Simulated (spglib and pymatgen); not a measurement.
This cell was written in a non-standard basis with a shifted origin.

```cif
data_H8I2Na2O4
_chemical_formula_sum 'H8 I2 Na2 O4'
_space_group_name_H-M_alt 'P 1'
_space_group_IT_number 1
_cell_length_a 11.16597
_cell_length_b 7.48767
_cell_length_c 8.28541
_cell_angle_alpha 44.798
_cell_angle_beta 80.194
_cell_angle_gamma 117.984
loop_
_space_group_symop_operation_xyz
  'x, y, z'
loop_
_atom_site_label
_atom_site_type_symbol
_atom_site_fract_x
_atom_site_fract_y
_atom_site_fract_z
_atom_site_occupancy
H1 H 0.98220 0.02469 0.81004 1
H2 H 0.21894 0.74535 0.64218 1
H3 H 0.32326 0.04855 0.90748 1
H4 H 0.00124 0.47878 0.78140 1
H5 H 0.76223 0.54472 0.85259 1
H6 H 0.19990 0.29126 0.67082 1
H7 H 0.43891 0.22532 0.59963 1
H8 H 0.87788 0.72149 0.54474 1
I1 I 0.44608 0.71642 0.61468 1
I2 I 0.75506 0.05362 0.83754 1
Na1 Na 0.26428 0.39312 0.23651 1
Na2 Na 0.93686 0.37692 0.21571 1
O1 O 0.88253 0.83420 0.57047 1
O2 O 0.10807 0.69048 0.71250 1
O3 O 0.31861 0.93584 0.88175 1
O4 O 0.09307 0.07956 0.73972 1
```

### Question
Reduce this cell to its standard setting and name the space group.

### Answer
Triclinic, point group -1, Pearson symbol aP16; the primitive cell holds 16 atoms. Sites, in one of the equivalent choices of origin:

Space group P-1 (No. 2); a = 6.056 Å, b = 7.168 Å, c = 7.285 Å, α = 62.40°, β = 81.82°, γ = 65.04°

```json
[
 {"atom": "Na", "site": "2i", "symmetry": "1", "x": "0.6741", "y": "0.1452", "z": "0.5185"},
 {"atom": "H", "site": "2i", "symmetry": "1", "x": "0.5959", "y": "0.1222", "z": "0.1551"},
 {"atom": "H", "site": "2i", "symmetry": "1", "x": "0.2119", "y": "0.1245", "z": "0.7138"},
 {"atom": "H", "site": "2i", "symmetry": "1", "x": "0.9560", "y": "0.2516", "z": "0.1491"},
 {"atom": "H", "site": "2i", "symmetry": "1", "x": "0.0344", "y": "0.3420", "z": "0.2764"},
 {"atom": "I", "site": "2i", "symmetry": "1", "x": "0.2341", "y": "0.6255", "z": "0.2200"},
 {"atom": "O", "site": "2i", "symmetry": "1", "x": "0.3737", "y": "0.0116", "z": "0.7065"},
 {"atom": "O", "site": "2i", "symmetry": "1", "x": "0.0061", "y": "0.7843", "z": "0.7081"}
]
```

Structure: Materials Project mp-696512, relaxed with DFT. (spglib and pymatgen; tolerance 0.01 Å.)
